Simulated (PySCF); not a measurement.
Gas-phase reaction: AuCl + H2 = AuH + HCl

Method: PySCF energies (xtb for GFN2) plus ideal-gas RRHO corrections (1 bar). † marks an energy on the PBE0/def2-TZVP geometry and frequencies; other levels use their own. MP2 and CCSD(T) freeze the core. All species are closed-shell singlets. Au: scalar-relativistic def2 core potential, no spin-orbit coupling. MP2 isn't extrapolated to the basis-set limit; its ΔH°(298 K) is -41.5 kJ in def2-SVP and -24.8 kJ in def2-TZVPP. CCSD(T) isn't extrapolated to the basis-set limit; its ΔH°(298 K) is -30.4 kJ in def2-SVP and -19.3 kJ in def2-TZVPP. The harmonic model lacks anharmonicity and excited electronic states, which grow with temperature; levels with a mode under 35 cm⁻¹ are left out. Warning, large T1 diagnostic: AuCl, AuH (CCSD(T)/def2-SVP†, CCSD(T)/def2-TZVPP†).

```json
[
 {"level": "BLYP/def2-TZVP†", "ΔE electronic, kJ": "-16", "ΔH°(298 K), kJ": "-14", "ΔS°(298 K), J/K": "15", "ΔG°(1000 K), kJ": "-26"},
 {"level": "CCSD(T)/def2-SVP†", "ΔE electronic, kJ": "-32", "ΔH°(298 K), kJ": "-30", "ΔS°(298 K), J/K": "15", "ΔG°(1000 K), kJ": "-42"},
 {"level": "CCSD(T)/def2-TZVPP†", "ΔE electronic, kJ": "-21", "ΔH°(298 K), kJ": "-19", "ΔS°(298 K), J/K": "15", "ΔG°(1000 K), kJ": "-31"},
 {"level": "GFN2-xTB", "ΔE electronic, kJ": "-57", "ΔH°(298 K), kJ": "-54", "ΔS°(298 K), J/K": "12", "ΔG°(1000 K), kJ": "-63"},
 {"level": "HF/def2-TZVP†", "ΔE electronic, kJ": "26", "ΔH°(298 K), kJ": "28", "ΔS°(298 K), J/K": "15", "ΔG°(1000 K), kJ": "16"},
 {"level": "MP2/def2-TZVPP†", "ΔE electronic, kJ": "-27", "ΔH°(298 K), kJ": "-25", "ΔS°(298 K), J/K": "15", "ΔG°(1000 K), kJ": "-37"},
 {"level": "PBE0/def2-QZVP†", "ΔE electronic, kJ": "-13", "ΔH°(298 K), kJ": "-11", "ΔS°(298 K), J/K": "15", "ΔG°(1000 K), kJ": "-23"},
 {"level": "PBE0/def2-SVP†", "ΔE electronic, kJ": "-18", "ΔH°(298 K), kJ": "-16", "ΔS°(298 K), J/K": "15", "ΔG°(1000 K), kJ": "-28"},
 {"level": "PBE0/def2-TZVP", "ΔE electronic, kJ": "-11", "ΔH°(298 K), kJ": "-9", "ΔS°(298 K), J/K": "15", "ΔG°(1000 K), kJ": "-21"},
 {"level": "r2SCAN/def2-TZVP†", "ΔE electronic, kJ": "-15", "ΔH°(298 K), kJ": "-13", "ΔS°(298 K), J/K": "15", "ΔG°(1000 K), kJ": "-25"},
 {"level": "ωB97X-V/def2-TZVP†", "ΔE electronic, kJ": "5", "ΔH°(298 K), kJ": "7", "ΔS°(298 K), J/K": "15", "ΔG°(1000 K), kJ": "-5"}
]
```
ΔH° is lowest at GFN2-xTB and highest at HF/def2-TZVP†. No reference value is set beside these.
